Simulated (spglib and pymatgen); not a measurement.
Total pair distribution g(r) of the ideal crystal, all pairs weighted alike, broadened by a Gaussian of σ = 0.08 Å:

(r (Å), g(r)): (1.6, 0.00); (1.7, 0.05); (1.8, 0.86); (1.9, 3.57); (2.0, 3.50); (2.1, 1.09); (2.2, 0.38); (2.3, 0.12); (2.4, 0.05); (2.5, 0.39); (2.6, 0.93); (2.7, 0.77); (2.8, 1.09); (2.9, 1.91); (3.0, 1.16); (3.1, 0.56); (3.2, 0.75); (3.3, 1.37); (3.4, 2.37); (3.5, 1.92); (3.6, 1.36); (3.7, 0.94); (3.8, 0.63); (3.9, 0.54); (4.0, 0.23); (4.1, 0.06); (4.2, 0.15); (4.3, 0.63); (4.4, 0.99); (4.5, 1.34); (4.6, 1.40); (4.7, 1.14); (4.8, 1.20); (4.9, 1.37); (5.0, 1.47); (5.1, 1.44); (5.2, 1.35); (5.3, 1.16); (5.4, 0.79); (5.5, 0.39); (5.6, 0.28); (5.7, 0.55); (5.8, 1.03); (5.9, 0.90); (6.0, 1.13)

Task: Which structure gives this pair distribution?
(A) La2MnCoO6, P2₁/c (No. 14), a = 5.5829 Å, b = 5.5522 Å, c = 9.6538 Å, α = γ = 90.00°, β = 125.28°
(B) LiMnPO4, Pnma (No. 62), a = 10.5942 Å, b = 6.1786 Å, c = 4.7920 Å, α = β = γ = 90.00°
(C) Li2Mn3CoO8, C2/m (No. 12), a = 10.0440 Å, b = 5.8240 Å, c = 5.7965 Å, α = γ = 90.00°, β = 122.44°
(D) Nd2MnCoO6, P2₁/c (No. 14), a = 5.4519 Å, b = 5.6363 Å, c = 9.4856 Å, α = γ = 90.00°, β = 125.09°

Result: C, Li2Mn3CoO8, C2/m (No. 12), a = 10.0440 Å, b = 5.8240 Å, c = 5.7965 Å, α = γ = 90.00°, β = 122.44°

Other candidates: La2MnCoO6, DFT-relaxed, Materials Project mp-19208; LiMnPO4, DFT-relaxed, Materials Project mp-18997; Nd2MnCoO6, DFT-relaxed, Materials Project mp-19336.

Coordinates from mp-1287701 of the Materials Project (computed, not measured). Worked out with spglib and pymatgen to 0.01 Å.
